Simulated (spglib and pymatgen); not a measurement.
Total pair distribution g(r) of the ideal crystal, all pairs weighted alike, broadened by a Gaussian of σ = 0.08 Å:

```
r (Å) | g(r)
      2.4 |  0.00
      2.5 | # 0.23
      2.6 | ############# 2.47
      2.7 | ############################## 5.61
      2.8 | ################# 3.09
      2.9 | ### 0.64
      3.0 | #### 0.70
      3.1 | ######## 1.58
      3.2 | ########### 2.14
      3.3 | ########## 1.81
      3.4 | ### 0.52
      3.5 | #### 0.78
      3.6 | ######## 1.51
      3.7 | ### 0.63
      3.8 |  0.06
      3.9 |  0.00
      4.0 |  0.00
      4.1 |  0.00
      4.2 |  0.01
      4.3 | # 0.11
      4.4 | ### 0.49
      4.5 | ###### 1.09
      4.6 | ############ 2.32
      4.7 | ########### 2.12
      4.8 | ########### 2.13
      4.9 | ######### 1.67
      5.0 | ### 0.61
      5.1 | ## 0.39
      5.2 | ######### 1.67
      5.3 | ########## 1.83
      5.4 | ## 0.43
      5.5 | # 0.19
      5.6 | ##### 0.91
      5.7 | ######### 1.62
      5.8 | #### 0.82
      5.9 | # 0.15
      6.0 | ### 0.61
```

**Question.** Which structure gives this pair distribution?
A. ScFe2, P6₃/mmc (No. 194), a = b = 4.9371 Å, c = 16.0885 Å, α = β = 90.00°, γ = 120.00°
B. Sc2Co, I4/mcm (No. 140), a = b = 6.2826 Å, c = 5.6274 Å, α = β = γ = 90.00°
C. CoF3, P-1 (No. 2), a = 4.7632 Å, b = 4.7896 Å, c = 5.1488 Å, α = 63.02°, β = 62.70°, γ = 60.74°
D. Sc2S3, Fddd, origin choice 1 (No. 70), a = 7.4240 Å, b = 10.4278 Å, c = 22.1466 Å, α = β = γ = 90.00°

**Answer.** B, Sc2Co, I4/mcm (No. 140), a = b = 6.2826 Å, c = 5.6274 Å, α = β = γ = 90.00°

Other candidates: ScFe2, DFT-relaxed, Materials Project mp-1190697; Sc2S3, DFT-relaxed, Materials Project mp-401; CoF3, DFT-relaxed, Materials Project mp-559473.

Structure: Materials Project mp-30562, relaxed with DFT. (spglib and pymatgen; tolerance 0.01 Å.)
